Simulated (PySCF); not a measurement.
Molecule: C8H10O2S, SMILES COC(=O)CCc1cccs1, singlet. Atoms near the plane z = 1.5 Å, at the GFN2-xTB optimised geometry (x, y, z in Å): C6 (-0.9, -1.3, 0.0), C7 (0.0, -0.2, 0.0), C8 (1.4, -0.2, 0.0), C9 (1.9, 1.1, 0.0), C10 (1.0, 2.1, 0.0), S11 (-0.6, 1.5, 0.0), H17 (-1.6, -1.2, 0.8), H18 (-0.3, -2.2, 0.1), H19 (2.0, -1.1, 0.0), H20 (3.0, 1.3, 0.0), H21 (1.1, 3.2, 0.0).

Computed with PBE/def2-SVP run with PySCF. The values are rescaled to run from 0 to 1.

```
|                               |
|                               |
|                               |
|                               |
|                               |
|                               |
|                  .            |
|                ....           |
|           .....::::.          |
|           .:--:---:..         |
|          .:-==-----:..        |
|          .:=++=-----::.       |
|          .:-==-:::---:.       |
|           .:---:::--:..       |
|           ..:---:---:.        |
|          ...:------:.         |
|         .:---------:.         |
|        .:=**=-::::::.         |
|        .-#@%*-......          |
|        .-#@%*-.               |
|        .:=++=:.               |
|         .::::..               |
|             ..                |
|                               |
|                               |
|                               |
|                               |
|                               |
|                               |
|                               |
|                               |
```
Scale: ten equal steps from 0.000 (start of ' ') to 1.00 (end of '@'), in the order ' .:-=+*#%@'; x runs from -5.50 to 5.50, y from -5.50 (bottom) to 5.50 (top).

Problem. Which quantity is mapped?
A. electrostatic potential
B. Laplacian of the electron density
C. deformation density (molecule minus spherical neutral atoms)
D. log10 of the electron density

Solution. B, Laplacian of the electron density. In full: Laplacian of the electron density (e/bohr⁵).
